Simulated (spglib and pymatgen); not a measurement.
```
CELL_PARAMETERS angstrom
      5.08413     0.00000     0.00000
      2.38899     4.49805     0.00000
      0.03244     2.76150     4.77656
ATOMIC_POSITIONS crystal
  Cu 0.00000 0.00000 0.00000
  Pb 0.50000 0.00000 0.50000
  F  0.09708 0.13307 0.24501
  F  0.90292 0.86693 0.75499
  F  0.23819 0.14846 0.76589
  F  0.76181 0.85154 0.23411
  F  0.39936 0.49349 0.25437
  F  0.60064 0.50651 0.74563
```

Task: Convert this structure to an XYZ file.

Result: 
```xyz
8
Lattice="5.0841 0.0000 0.0000 2.3890 4.4981 0.0000 0.0324 2.7615 4.7766" Properties=species:S:1:pos:R:3 pbc="T T T"
Cu     0.0000     0.0000     0.0000
Pb     2.5583     1.3808     2.3883
F      0.8194     1.2752     1.1703
F      6.6861     5.9844     3.6063
F      1.5905     2.7828     3.6583
F      5.9151     4.4768     1.1182
F      3.2176     2.9222     1.2150
F      4.2880     4.3374     3.5615
```

Structure: Materials Project mp-1213055, relaxed with DFT. (spglib and pymatgen; tolerance 0.01 Å.)
